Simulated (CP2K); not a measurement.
CP2K 2026.2, DFT, PBE, Gaussian and plane waves, DZVP-MOLOPT bases, GTH-PBE potentials: Li2GePbS4, supercell, atoms displaced (from the phase in space group 121, mp-19896) (Li2S4GePb), 8 atoms. Basis and mesh were picked for this test and aren't claimed converged.

```
Property                                                                                                                      Result
--------------------------------  --------------------------------------------------------------------------------------------------
cell                                                                                         6.10, 6.10, 6.10 Å; 114.8, 114.8, 99.2°
distance to the nearest atom                                                                                          2.20 to 2.99 Å
task                                                                                                                             scf
basis                             Li=DZVP-MOLOPT-SR-GTH-q3 S=DZVP-MOLOPT-SR-GTH-q6 Ge=DZVP-MOLOPT-SR-GTH-q4 Pb=DZVP-MOLOPT-SR-GTH-q4
GLOBAL/RUN_TYPE                                                                                                         ENERGY_FORCE
GLOBAL/PRINT_LEVEL                                                                                                               LOW
QS/METHOD                                                                                                                        GPW
QS/EPS_DEFAULT                                                                                                                 1e-12
MGRID/CUTOFF                                                                                                                  400 Ry
MGRID/REL_CUTOFF                                                                                                               50 Ry
SCF/SCF_GUESS                                                                                                                 ATOMIC
SCF/EPS_SCF                                                                                                                    1e-06
SCF/MAX_SCF                                                                                                                      150
SCF/DIAGONALIZATION/ALGORITHM                                                                                               STANDARD
SCF/ADDED_MOS                                                                                                                      6
SCF/SMEAR/METHOD                                                                                                         FERMI_DIRAC
SCF/SMEAR/ELECTRONIC_TEMPERATURE                                                                                             [K] 300
KPOINTS/SCHEME                                                                                                  MONKHORST-PACK 4 4 4
KPOINTS/GAMMA_CENTERED                                                                                                             T
GLOBAL/PREFERRED_DIAG_LIBRARY                                                                                         ELPA (default)
MGRID/NGRIDS                                                                                                             4 (default)
basis functions                                                                                                                   90
```

Settings of this run: SCF/MIXING/METHOD = KERKER_MIXING, SCF/MIXING/ALPHA = 0.4, SCF/MIXING/NBUFFER = 8, SCF/MIXING/BETA = 0.5; 2 ranks.

| step | method | convergence | change of energy (Ha) |
|---|---|---|---|
| 1 | NoMix/Diag. | 0.93905087 | -6.36E+01 |
| 2 | Kerker/Diag. | 0.16729395 | 9.34E-01 |
| 3 | Kerker/Diag. | 0.03436407 | -8.11E-01 |
| 4 | Kerker/Diag. | 0.01061298 | -1.45E-01 |
| 5 | Kerker/Diag. | 0.00481160 | 4.21E-03 |
| 6 | Kerker/Diag. | 0.00259105 | 2.65E-02 |
| 7 | Kerker/Diag. | 0.00147300 | 2.23E-02 |
| 8 | Kerker/Diag. | 0.00086127 | 1.51E-02 |
| 9 | Kerker/Diag. | 0.00051049 | 9.55E-03 |
| 10 | Kerker/Diag. | 0.00031987 | 5.88E-03 |
| 11 | Kerker/Diag. | 0.00021121 | 3.57E-03 |
| 12 | Kerker/Diag. | 0.00013985 | 2.15E-03 |
| 13 | Kerker/Diag. | 0.00009292 | 1.29E-03 |
| 14 | Kerker/Diag. | 0.00006195 | 7.76E-04 |
| 15 | Kerker/Diag. | 0.00004145 | 4.64E-04 |
| 16 | Kerker/Diag. | 0.00002783 | 2.77E-04 |
| 17 | Kerker/Diag. | 0.00001874 | 1.65E-04 |
| 18 | Kerker/Diag. | 0.00001266 | 9.78E-05 |
| 19 | Kerker/Diag. | 0.00000858 | 5.79E-05 |
| 20 | Kerker/Diag. | 0.00000583 | 3.41E-05 |
| 21 | Kerker/Diag. | 0.00000397 | 2.00E-05 |
| 22 | Kerker/Diag. | 0.00000271 | 1.17E-05 |
| 23 | Kerker/Diag. | 0.00000185 | 6.78E-06 |
| 24 | Kerker/Diag. | 0.00000127 | 3.90E-06 |
| 25 | Kerker/Diag. | 0.00000087 | 2.22E-06 |

It converged after 25 SCF steps.

### Question
Which change of one setting makes this cycle converge in far fewer steps?

### Answer
This is not unique; one that fits is SCF/MIXING/METHOD = BROYDEN_MIXING (12 SCF steps) or SCF/MIXING/METHOD = PULAY_MIXING (12 SCF steps), all else kept. The other changes of this size gave: SCF/MIXING/METHOD = MULTISECANT_MIXING (not converged). The first change moves the result by: energy under 0.001 meV/atom, forces (largest component) 0.0019 meV/Å. Counts are of single runs.
